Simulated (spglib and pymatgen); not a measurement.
Space group P2₁/c (No. 14); a = 15.5562 Å, b = 5.8041 Å, c = 13.4896 Å, α = 90.00°, β = 115.43°, γ = 90.00°

```tsv
atom	site	symmetry	x	y	z
Ba	4e	1	0.1359	0.7588	0.1056
Ba	4e	1	0.3636	0.2531	0.4697
Ge	4e	1	0.5743	0.1594	0.2663
Ge	4e	1	0.0746	0.3437	0.3070
S	4e	1	0.3225	0.7426	0.0686
S	4e	1	0.4255	0.2653	0.2391
S	4e	1	0.5993	0.2498	0.1243
S	4e	1	0.1784	0.2623	0.2447
S	4e	1	0.0740	0.7376	0.3134
S	4e	1	0.1002	0.2514	0.4736
```

Q: Which reflections appear in the electron diffraction pattern down [111]?

A: one of each Friedel pair, out to 0.45 1/Å (kinematic intensities, thin crystal, no double diffraction; above 0.5 % of the strongest):

```json
[
 {"hkl": "0 1 -1", "g (1/Å)": "0.191", "d (Å)": "5.240", "I (%)": "1.0"},
 {"hkl": "1 1 -2", "g (1/Å)": "0.227", "d (Å)": "4.399", "I (%)": "30"},
 {"hkl": "3 -1 -2", "g (1/Å)": "0.269", "d (Å)": "3.723", "I (%)": "10"},
 {"hkl": "2 1 -3", "g (1/Å)": "0.284", "d (Å)": "3.525", "I (%)": "0.7"},
 {"hkl": "4 0 -4", "g (1/Å)": "0.330", "d (Å)": "3.035", "I (%)": "33"},
 {"hkl": "4 -1 -3", "g (1/Å)": "0.333", "d (Å)": "2.999", "I (%)": "0.7"},
 {"hkl": "3 1 -4", "g (1/Å)": "0.351", "d (Å)": "2.853", "I (%)": "100"},
 {"hkl": "1 -2 1", "g (1/Å)": "0.368", "d (Å)": "2.716", "I (%)": "13"},
 {"hkl": "2 -2 0", "g (1/Å)": "0.373", "d (Å)": "2.682", "I (%)": "1.2"},
 {"hkl": "0 2 -2", "g (1/Å)": "0.382", "d (Å)": "2.620", "I (%)": "2.2"},
 {"hkl": "3 -2 -1", "g (1/Å)": "0.395", "d (Å)": "2.532", "I (%)": "0.7"},
 {"hkl": "5 -1 -4", "g (1/Å)": "0.405", "d (Å)": "2.471", "I (%)": "93"},
 {"hkl": "1 2 -3", "g (1/Å)": "0.412", "d (Å)": "2.430", "I (%)": "8.7"},
 {"hkl": "4 1 -5", "g (1/Å)": "0.423", "d (Å)": "2.365", "I (%)": "2.4"},
 {"hkl": "4 -2 -2", "g (1/Å)": "0.432", "d (Å)": "2.315", "I (%)": "40"},
 {"hkl": "2 2 -4", "g (1/Å)": "0.455", "d (Å)": "2.200", "I (%)": "28"}
]
```

Coordinates from mp-1195469 of the Materials Project (computed, not measured). Worked out with spglib and pymatgen to 0.01 Å.
